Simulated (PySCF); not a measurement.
Gas-phase reaction: SiF₃ + 3 H + Si₂H₆ = 3 SiH₃F

Method: PySCF energies plus ideal-gas RRHO corrections (1 bar). † marks an energy on the PBE0/def2-TZVP geometry and frequencies; other levels use their own. 6-31G* has spherical d functions here. Open shells (unrestricted): SiF₃ (multiplicity 2), H (multiplicity 2); the rest are closed-shell singlets. B3LYP is the form with VWN-RPA correlation.

B3LYP/6-31G* gives ΔH°(298 K) = -796 kJ.

### Question
What do ωB97M-V/def2-TZVP†, PBE0/def2-SVP†, BLYP/def2-TZVP† give?

### Answer
ωB97M-V/def2-TZVP†: -807 kJ; PBE0/def2-SVP†: -752 kJ; BLYP/def2-TZVP†: -793 kJ. For scale, ΔH°(298 K) is -796 kJ at this level, -807 kJ at ωB97M-V/def2-TZVP†, and runs from -810 to -641 kJ over the 19 levels computed († marks an energy on the PBE0/def2-TZVP geometry).
